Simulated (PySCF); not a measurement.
Gas-phase reaction: InH₃ + HI = InI + 2 H₂

Energies from PySCF (xtb for GFN2), thermal terms from the rigid-rotor harmonic-oscillator model, ideal gas at 1 bar. † marks an energy on the PBE0/def2-TZVP geometry and frequencies; other levels use their own. MP2 and CCSD(T) freeze the core. All species are closed-shell singlets. B3LYP is the form with VWN-RPA correlation. I, In: scalar-relativistic def2 core potential, no spin-orbit coupling. InH₃: computed as isolated molecules; such fragments, hydroxides, amides, oligomers or adducts are transient or little studied in the gas. MP2 isn't extrapolated to the basis-set limit; its ΔH°(298 K) is -192.1 kJ in def2-SVP and -218.1 kJ in def2-TZVPP. CCSD(T) isn't extrapolated to the basis-set limit; its ΔH°(298 K) is -187.0 kJ in def2-SVP and -189.9 kJ in def2-TZVPP. The harmonic model lacks anharmonicity and excited electronic states, which grow with temperature; levels with a mode under 35 cm⁻¹ are left out.

| level | ΔE electronic, kJ | ΔH°(298 K), kJ | ΔS°(298 K), J/K | ΔG°(1800 K), kJ |
|---|---|---|---|---|
| B3LYP/def2-TZVP† | -221 | -217 | 93 | -394 |
| BLYP/def2-TZVP† | -235 | -231 | 93 | -408 |
| CCSD(T)/def2-TZVPP† | -194 | -190 | 93 | -367 |
| GFN2-xTB | -234 | -233 | 93 | -406 |
| M06-2X/def2-TZVP† | -232 | -228 | 93 | -405 |
| MP2/def2-SVP† | -196 | -192 | 93 | -369 |
| PBE0/def2-SVP† | -192 | -188 | 93 | -365 |
| PBE0/def2-TZVP | -198 | -194 | 93 | -371 |
| ωB97M-V/def2-TZVP† | -188 | -184 | 93 | -361 |
| ωB97X-V/def2-TZVP† | -180 | -176 | 93 | -353 |
ΔH° is lowest at GFN2-xTB and highest at ωB97X-V/def2-TZVP†. No reference value is set beside these.
